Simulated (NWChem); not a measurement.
System: C3H6FNSi; SMILES C=C/N=C/[SiH2]F

```xyz
12

C      0.2220    -3.4618     0.0000
C     -0.4625    -2.2974     0.0000
N      0.1978    -1.0708     0.0000
C     -0.4937     0.0217     0.0000
Si     0.5122     1.6171     0.0000
F     -0.5221     2.8943     0.0000
H      1.3227    -3.4495     0.0000
H     -0.3002    -4.4294     0.0000
H     -1.5761    -2.2881     0.0000
H     -1.6169     0.0095     0.0000
H      1.3594     1.6954     1.2355
H      1.3594     1.6954    -1.2355
```
Atoms are numbered in this order, from 1.

Computed with NWChem. Pople sets run with spherical d functions. The geometry was optimised at PBE-D3(BJ)/def2-SVP.

For level B3LYP/3-21G:

```
Quantity                     Result
---------------------------  ------
highest occupied level (eV)   -6.91
```

Q: How do the values read with level B3LYP/6-311G** instead?

A: 
- highest occupied level (eV) = -7.23
